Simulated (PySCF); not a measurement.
Gas-phase reaction: InI₃ + 5 F₂ → InI + 2 IF₅

Energies from PySCF, thermal terms from the rigid-rotor harmonic-oscillator model, ideal gas at 1 bar. † marks an energy on the PBE0/def2-TZVP geometry and frequencies; other levels use their own. All species are closed-shell singlets. B3LYP is the form with VWN-RPA correlation. I, In: scalar-relativistic def2 core potential, no spin-orbit coupling. The harmonic model lacks anharmonicity and excited electronic states, which grow with temperature; levels with a mode under 35 cm⁻¹ are left out. Soft modes under 120 cm⁻¹ make the harmonic entropy rough for InI₃.

ΔH° and ΔS° at 298 K: B3LYP/def2-TZVP† -1520 kJ, -466 J/K; PBE/def2-SVP -1325 kJ, -449 J/K; PBE/def2-TZVP† -1565 kJ, -466 J/K.

**Question.** With the heat capacities included, give log10 K (1 bar) at 600, 1000, 1200, 1800, 2000 K from B3LYP/def2-TZVP†, PBE/def2-SVP, PBE/def2-TZVP†.

**Answer.** 
```
T (K)  B3LYP/def2-TZVP†  PBE/def2-SVP  PBE/def2-TZVP†
-----  ----------------  ------------  --------------
600               108.2          92.1           112.1
1000               55.7          46.5            58.1
1200               42.7          35.2            44.7
1800               21.2          16.5            22.5
2000               17.0          12.8            18.1
```
